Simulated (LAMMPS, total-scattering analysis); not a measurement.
# V38Fe62: what went wrong in the second run?

Both are classical molecular dynamics (LAMMPS) with the Finnis-Sinclair V-Fe potential (Mendelev, file VFe_mm.eam.fs of the LAMMPS distribution). S(Q) is the Faber–Ziman total, Σ ci cj fi fj (Sij − 1)/⟨f⟩² + 1. Below 4 Å⁻¹ the partials are summed on the cell's own reciprocal vectors (from 0.32 Å⁻¹) and folded with a Gaussian of σ = 0.07 Å⁻¹; above it they are transforms of g(r) out to 9.9 Å, tapered over the last 40 %. X-rays take neutral-atom form factors, neutrons coherent lengths (V -0.443, Fe 9.45 fm). G(r) = 4πrρ₀[g(r) − 1] carries the resolution of a Lorch-windowed transform up to 30 Å⁻¹. The patterns are simulated, not measured. An empirical potential describes the real material only near what it was fitted to; melting points and liquid densities can be off by several percent.

## First run

The input, in.lmp:

```
# melt and quench of V38Fe62
units metal
atom_style atomic
boundary p p p
region box block 0 20.3457 0 20.3457 0 20.3457
create_box 2 box
mass 1 50.9415   # V
mass 2 55.8450   # Fe
create_atoms 1 random 228 5342 NULL overlap 1.74 maxtry 2000
create_atoms 2 random 372 5349 NULL overlap 1.74 maxtry 2000
pair_style eam/fs
pair_coeff * * VFe_mm.eam.fs V Fe
neigh_modify delay 0 every 1 check yes
thermo_style custom step time temp pe press density
thermo_modify norm yes
timestep 0.002
thermo 100
minimize 1e-4 1e-4 200 2000
reset_timestep 0
velocity all create 2950 5343 mom yes dist gaussian
fix lim all nve/limit 0.05
fix lan all langevin 2950 2950 0.2 5344 zero yes
thermo 500
run 1000 post no
unfix lim
unfix lan
thermo 1333
fix md all nvt temp 2950 2950 0.2
run 4000 post no
unfix md
thermo 880
fix md all npt temp 2950 2070 0.2 iso 0 0 2
run 4400 post no
unfix md
thermo 1250
fix md all npt temp 2070 2070 0.2 iso 0 0 2
run 2500 post no
unfix md
print "== production at 2070 K"
dump d all custom 200 s0.traj id type xu yu zu
dump_modify d sort id format float %.3f
thermo 100
fix md all npt temp 2070 2070 0.2 iso 0 0 2
run 4000 post no
unfix md
undump d
thermo 1770
fix md all npt temp 2070 300 0.2 iso 0 0 2
run 8850 post no
unfix md
thermo 1250
fix md all npt temp 300 300 0.2 iso 0 0 2
run 2500 post no
unfix md
print "== production at 300 K"
dump d all custom 200 s1.traj id type xu yu zu
dump_modify d sort id format float %.3f
thermo 100
fix md all npt temp 300 300 0.2 iso 0 0 2
run 4000 post no
unfix md
undump d
```

```console
$ lmp -in in.lmp -log none -nocite
```

```text
[a thinned log: between the lines shown up to 5 are left out unmarked, longer gaps are marked]
LAMMPS (22 Jul 2025 - Update 4)
Created orthogonal box = (0 0 0) to (20.3457 20.3457 20.3457)
Created 228 atoms
Created 372 atoms
   Step          Time           Temp          PotEng         Press         Density
         0   0              0             -2.3542154      444276.3       6.3861438
       100   0.2            0             -4.280173      -111131.51      6.3861438
       106   0.212          0             -4.2836485     -110985.79      6.3861438
Loop time of 0.10454 s on 1 MPI rank(s) for 106 steps with 600 atoms
Minimization stats:
  Stopping criterion = energy tolerance
  Energy initial, next-to-last, final =
      -2.3542153809346  -4.28324820330681  -4.28364849651376
  Force two-norm initial, final = 263.25693 2.0218321
[... 28 lines left out ...]
== production at 2070 K (one thermo line in eight is kept)
[... 21 lines left out ...]
     27250   54.5           272.06131     -4.4726747     -382.31621      7.2871184
Loop time of 1.92416 s on 1 MPI rank(s) for 2500 steps with 600 atoms
== production at 300 K (one thermo line in eight is kept)
   Step          Time           Temp          PotEng         Press         Density
     27250   54.5           272.06131     -4.4726747     -382.31621      7.2871184
     28000   56             291.95359     -4.4755863     -4263.9774      7.2717899
     28800   57.6           314.59537     -4.4727103     -2014.3229      7.2720983
     29600   59.2           303.70883     -4.4724102     -4072.0323      7.2703993
     30400   60.8           275.59896     -4.4707338     -8522.2916      7.2542626
     31200   62.4           293.74279     -4.4712354     -1952.3212      7.2719246
Loop time of 3.14533 s on 1 MPI rank(s) for 4000 steps with 600 atoms
```

Time and hardware: 27 s on 1 thread of AMD EPYC 9R14 (Zen 4), on a shared host, peak memory 0.1 GiB.

## Second run

The input, in.lmp:

```
# melt and quench of V38Fe62
units metal
atom_style atomic
boundary p p p
region box block 0 20.3457 0 20.3457 0 20.3457
create_box 2 box
mass 1 50.9415   # V
mass 2 55.8450   # Fe
create_atoms 1 random 228 5345 NULL overlap 1.74 maxtry 2000
create_atoms 2 random 372 5352 NULL overlap 1.74 maxtry 2000
pair_style eam/fs
pair_coeff * * VFe_mm.eam.fs V Fe
neigh_modify delay 0 every 1 check yes
thermo_style custom step time temp pe press density
thermo_modify norm yes
timestep 0.012
thermo 100
minimize 1e-4 1e-4 200 2000
reset_timestep 0
velocity all create 2950 5346 mom yes dist gaussian
fix lim all nve/limit 0.05
fix lan all langevin 2950 2950 1.2 5347 zero yes
thermo 500
run 1000 post no
unfix lim
unfix lan
thermo 222
fix md all nvt temp 2950 2950 1.2
run 667 post no
unfix md
thermo 146
fix md all npt temp 2950 2070 1.2 iso 0 0 12
run 733 post no
unfix md
thermo 208
fix md all npt temp 2070 2070 1.2 iso 0 0 12
run 417 post no
unfix md
print "== production at 2070 K"
dump d all custom 33 s0.traj id type xu yu zu
dump_modify d sort id format float %.3f
thermo 16
fix md all npt temp 2070 2070 1.2 iso 0 0 12
run 660 post no
unfix md
undump d
thermo 295
fix md all npt temp 2070 300 1.2 iso 0 0 12
run 1475 post no
unfix md
thermo 208
fix md all npt temp 300 300 1.2 iso 0 0 12
run 417 post no
unfix md
print "== production at 300 K"
dump d all custom 33 s1.traj id type xu yu zu
dump_modify d sort id format float %.3f
thermo 16
fix md all npt temp 300 300 1.2 iso 0 0 12
run 660 post no
unfix md
undump d
```

```console
$ lmp -in in.lmp -log none -nocite
```

```text
[a thinned log: between the lines shown up to 5 are left out unmarked, longer gaps are marked]
LAMMPS (22 Jul 2025 - Update 4)
Created orthogonal box = (0 0 0) to (20.3457 20.3457 20.3457)
Created 228 atoms
Created 372 atoms
   Step          Time           Temp          PotEng         Press         Density
         0   0              0             -2.4096531      436744.63      6.3861438
        94   1.128          0             -4.2738839     -109547.89      6.3861438
Loop time of 0.0924154 s on 1 MPI rank(s) for 94 steps with 600 atoms
Minimization stats:
  Stopping criterion = energy tolerance
  Energy initial, next-to-last, final =
     -2.40965311180694  -4.27347851918792   -4.2738838526198
  Force two-norm initial, final = 249.74436 2.1001605
  Iterations, force evaluations = 94 105
   Step          Time           Temp          PotEng         Press         Density
[... 18 lines left out ...]
      2704   32.448         2244.3254     -4.0363695      19458.174      6.8197786
== production at 2070 K (one thermo line in eight is kept)
[... 15 lines left out ...]
      4952   59.424         516.22449     -4.4272075     -2509.0252      7.2267992
      5369   64.428         312.71396     -4.4616197      5339.8791      7.2870928
Loop time of 0.371004 s on 1 MPI rank(s) for 417 steps with 600 atoms
== production at 300 K (one thermo line in eight is kept)
   Step          Time           Temp          PotEng         Press         Density
      5369   64.428         312.71396     -4.4616197      5339.8791      7.2870928
      5488   65.856         315.13718     -4.4633965     -901.80358      7.2748754
      5616   67.392         295.60711     -4.46418       -3847.5764      7.2568789
      5744   68.928         308.62948     -4.4653768     -6236.7045      7.25644
      5872   70.464         309.61123     -4.4636067      1810.7532      7.289325
      6000   72             302.65564     -4.4610661      6101.2689      7.2946074
Loop time of 0.607228 s on 1 MPI rank(s) for 660 steps with 600 atoms
```

It took 6.5 s on 1 thread of AMD EPYC 9R14 (Zen 4) (shared host), peak memory 0.16 GiB.

At 300 K:

| run | state | density (g/cm³) | first clear X-ray maximum (Å⁻¹) | its height (X-ray) | first clear neutron maximum (Å⁻¹) | its height (neutron) | Fe–Fe (Å) | Fe around Fe | V–Fe (Å) |
| --- | --- | --- | --- | --- | --- | --- | --- | --- | --- |
| first | rigid | 7.282 | 3.05 | 3.93 | 1.89 | 1.26 | 2.45 | 6.84 | 2.50 |
| second | rigid | 7.275 | 3.06 | 4.12 | 1.87 | 1.24 | 2.47 | 6.77 | 2.50 |

Maxima of S(Q), first run: X-ray: 3.05 (3.93), 5.21 (1.56), 6.10 (1.11), 8.08 (1.18); neutron: 1.89 (1.26), 3.08 (3.55), 5.23 (1.55), 6.20 (1.08). Second run: X-ray: 3.06 (4.12), 5.20 (1.57), 6.09 (1.11), 8.08 (1.17); neutron: 1.87 (1.24), 3.08 (3.68), 5.24 (1.59), 6.19 (1.05).

**Question.** What is wrong with the second run?

The fault: time step far too long. The fastest motions need some twenty steps a period; 1 to 2 fs serve here. It ran to the end without complaint; its density is -0.1 % from the first run's and its potential energy 10 meV an atom from it. Its numbers aren't properties of the material.

[Logs are printed without paths, hosts, clocks, repeated set-up lines and the standing remarks that a program may print on its own settings, such as how far it seeks lower states.]
